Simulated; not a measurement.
Potential energy surface of Li4, lowest singlet found (which spin is the ground state isn't settled by this scan): linear chain of 4 equally spaced Li atoms, symmetric stretch. Scanned: Li-Li spacing. Each profile is relative to its own lowest point.

```csv
r / Å,A,B,C
2.03,76.1,83.6,70.1
2.26,35.1,47.0,30.9
2.49,13.9,22.9,10.0
2.70,3.6,9.2,1.6
2.90,0.0,2.3,0.0
3.10,0.1,0.0,2.6
3.33,3.2,1.0,8.8
3.62,9.3,5.2,19.1
3.97,16.8,11.1,32.0
4.35,23.8,14.7,44.4
4.93,31.1,17.8,58.3
5.51,34.6,19.2,65.9
6.38,36.6,19.9,70.6
7.25,37.2,20.1,72.1
8.41,37.5,20.1,72.7
9.86,37.5,20.1,72.9
```

Energies in mEh.

**Question.** Assign the columns to these levels of theory: CCSD(T) on UHF/cc-pVTZ, frozen core; MP2 on UHF/cc-pVTZ, frozen core; UHF/cc-pVTZ.

**Answer.** A is MP2/cc-pVTZ; B is UHF/cc-pVTZ; C is CCSD(T)/cc-pVTZ.

The unrestricted determinant behind UHF/cc-pVTZ, MP2/cc-pVTZ, CCSD(T)/cc-pVTZ is spin-contaminated on part of the scan (<S²> up to 2.0, against 0.00 for the pure state).
